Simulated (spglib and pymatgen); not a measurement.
Space group P-1 (No. 2); a = 7.2533 Å, b = 11.5570 Å, c = 12.2244 Å, α = 102.17°, β = 95.85°, γ = 104.02°

```tsv
atom	site	symmetry	x	y	z
Ta	2i	1	0.5167	0.2642	0.1482
P	2i	1	0.0444	0.4245	0.7131
P	2i	1	0.7482	0.1739	0.5527
P	2i	1	0.0562	0.1994	0.5038
P	2i	1	0.0527	0.1355	0.7636
S	2i	1	0.1112	0.3324	0.8354
S	2i	1	0.2362	0.9241	0.3196
S	2i	1	0.1830	0.3915	0.5714
S	2i	1	0.2467	0.6441	0.3609
S	2i	1	0.0951	0.6017	0.7858
S	2i	1	0.1907	0.1172	0.6186
Cl	2i	1	0.4448	0.4471	0.1372
Cl	2i	1	0.2106	0.1378	0.0930
Cl	2i	1	0.6725	0.1148	0.1779
Cl	2i	1	0.4909	0.3079	0.3427
Cl	2i	1	0.4058	0.7594	0.0345
```

Primitive lattice vectors (Å):
```
 7.2533   0.0000   0.0000
-2.7991  11.2129   0.0000
-1.2458  -2.9681  11.7930
```

**Question.** Give the reciprocal lattice vectors (with 2π) and the volume of the Brillouin zone.

**Answer.** rows in 1/Å:
```
0.8663  0.2162  0.1459
0.0000  0.5604  0.1410
0.0000  0.0000  0.5328
```

Zone volume 0.2586 Å⁻³.

**Question.** How many irreducible k-points remain of a Γ-centred 8×4×4 mesh, with time reversal?

**Answer.** 68 of 128.

Structure: Materials Project mp-557016, relaxed with DFT. Worked out with spglib and pymatgen to 0.01 Å.
